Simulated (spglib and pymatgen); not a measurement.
EuAgGe structure problem

```yaml
crystal:
  lattice:
    - [5.41897, -2.34150, 0.00000]
    - [5.41897, 2.34150, 0.00000]
    - [-5.25694, 0.00000, 5.54524]
  atoms:
    - { symbol: Eu, position: [0.46215, 0.46215, 0.70779] }
    - { symbol: Eu, position: [0.53785, 0.53785, 0.29221] }
    - { symbol: Ag, position: [0.82634, 0.82634, 0.27282] }
    - { symbol: Ag, position: [0.17366, 0.17366, 0.72718] }
    - { symbol: Ge, position: [0.15518, 0.15518, 0.10727] }
    - { symbol: Ge, position: [0.84482, 0.84482, 0.89273] }
```

Q: Convert this structure to an XYZ file.

A: 
```xyz
6
Lattice="5.4190 -2.3415 0.0000 5.4190 2.3415 0.0000 -5.2569 0.0000 5.5452" Properties=species:S:1:pos:R:3 pbc="T T T"
Eu     1.2880     0.0000     3.9249
Eu     4.2931     0.0000     1.6204
Ag     7.5216     0.0000     1.5129
Ag    -1.9406     0.0000     4.0324
Ge     1.1179     0.0000     0.5948
Ge     4.4631     0.0000     4.9504
```

Coordinates from mp-1225254 of the Materials Project (computed, not measured). (spglib and pymatgen; tolerance 0.01 Å.)
